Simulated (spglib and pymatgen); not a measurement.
```yaml
crystal:
  lattice:
    - [5.11178, -2.92255, 0.00000]
    - [5.11178, 2.92255, 0.00000]
    - [-2.05198, 0.00000, 8.01660]
  atoms:
    - { symbol: Eu, position: [0.20501, 0.49933, 0.35181] }
    - { symbol: Eu, position: [0.79499, 0.50067, 0.64819] }
    - { symbol: Eu, position: [0.50067, 0.79499, 0.14819] }
    - { symbol: Eu, position: [0.49933, 0.20501, 0.85181] }
    - { symbol: In, position: [0.85016, 0.14984, 0.25000] }
    - { symbol: In, position: [0.14984, 0.85016, 0.75000] }
    - { symbol: Pt, position: [0.99992, 0.27440, 0.00179] }
    - { symbol: Pt, position: [0.00008, 0.72560, 0.99821] }
    - { symbol: Pt, position: [0.72560, 0.00008, 0.49821] }
    - { symbol: Pt, position: [0.27440, 0.99992, 0.50179] }
```

Give the reciprocal lattice vectors (with 2π) and the volume of the Brillouin zone.

rows in 1/Å:
```
 0.6146  -1.0749   0.1573
 0.6146   1.0749   0.1573
 0.0000   0.0000   0.7838
```

Zone volume 1.036 Å⁻³.

Reduce the Γ-centred 8×8×4 Monkhorst–Pack mesh by symmetry and time reversal: how many points are left?

78 of 256.

The structure is the DFT-relaxed one (GGA, GGA+U or r2SCAN) of Materials Project entry mp-1095035. By spglib and pymatgen, symprec 0.01 Å.
